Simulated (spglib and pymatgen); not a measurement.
**Yb(GaSe₂)₂ in Cccm**

Space group Cccm (No. 66); a = 6.334 Å, b = 10.582 Å, c = 10.665 Å, α = β = γ = 90.00°

| atom | site | symmetry | x | y | z |
|---|---|---|---|---|---|
| Yb | 4b | 222 | 0.0000 | 0.5000 | 0.2500 |
| Ga | 8l | ..m | 0.0020 | 0.2358 | 0.0000 |
| Se | 8l | ..m | 0.2277 | 0.5748 | 0.0000 |
| Se | 8k | ..2 | 0.2500 | 0.2500 | 0.1765 |

### Question
List all atoms of the conventional cell.

### Answer
28 atoms, in fractional coordinates:

```tsv
atom	x	y	z
Yb	0.0000	0.5000	0.2500
Yb	0.0000	0.5000	0.7500
Yb	0.5000	0.0000	0.2500
Yb	0.5000	0.0000	0.7500
Ga	0.0020	0.2358	0.0000
Ga	0.0020	0.7642	0.5000
Ga	0.4980	0.2642	0.0000
Ga	0.4980	0.7358	0.5000
Ga	0.5020	0.2642	0.5000
Ga	0.5020	0.7358	0.0000
Ga	0.9980	0.2358	0.5000
Ga	0.9980	0.7642	0.0000
Se	0.2277	0.4252	0.5000
Se	0.2277	0.5748	0.0000
Se	0.2723	0.0748	0.5000
Se	0.2723	0.9252	0.0000
Se	0.7277	0.0748	0.0000
Se	0.7277	0.9252	0.5000
Se	0.7723	0.4252	0.0000
Se	0.7723	0.5748	0.5000
Se	0.2500	0.2500	0.1765
Se	0.2500	0.2500	0.8235
Se	0.2500	0.7500	0.3235
Se	0.2500	0.7500	0.6765
Se	0.7500	0.2500	0.3235
Se	0.7500	0.2500	0.6765
Se	0.7500	0.7500	0.1765
Se	0.7500	0.7500	0.8235
```

The structure is the DFT-relaxed one (GGA, GGA+U or r2SCAN) of Materials Project entry mp-1104171. Analysis: spglib and pymatgen, 0.01 Å.
